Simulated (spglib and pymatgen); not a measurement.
A powder of SrCd11 is tetragonal.

Simulated powder pattern, Cu Kα, λ = 1.54184 Å (kinematic, ideal powder, no thermal factors, no anomalous dispersion; the 18 strongest lines at most, above 1 %, up to 2θ = 90°):

```csv
2θ (°),I/Imax (%)
13.65,13
14.75,14
29.20,23
33.12,74
33.35,57
35.75,26
37.99,16
38.86,35
39.28,100
40.96,36
42.17,7.5
52.14,7.6
59.46,27
62.25,8.4
63.60,15
66.44,12
70.05,14
79.71,7.9
```

### Question
Assign Miller indices and find the cell.

### Answer
Centring I, a = b = 12.013 Å, c = 7.705 Å, α = β = γ = 90.00°. Lines: 13.65° (101), 14.75° (200), 29.20° (321), 33.12° (312), 33.35° (420), 35.75° (103), 37.99° (402), 38.86° (213), 39.28° (501)+(431), 40.96° (422), 42.17° (521), 52.14° (224), 59.46° (552)+(712), 62.25° (514), 63.60° (741)+(811), 66.44° (534), 70.05° (840), 79.71° (932). The structure behind the pattern has space group I4₁/amd, origin choice 1 (No. 141); the lines alone need not fix it.

The structure is the DFT-relaxed one (GGA, GGA+U or r2SCAN) of Materials Project entry mp-569954. By spglib and pymatgen, symprec 0.01 Å.
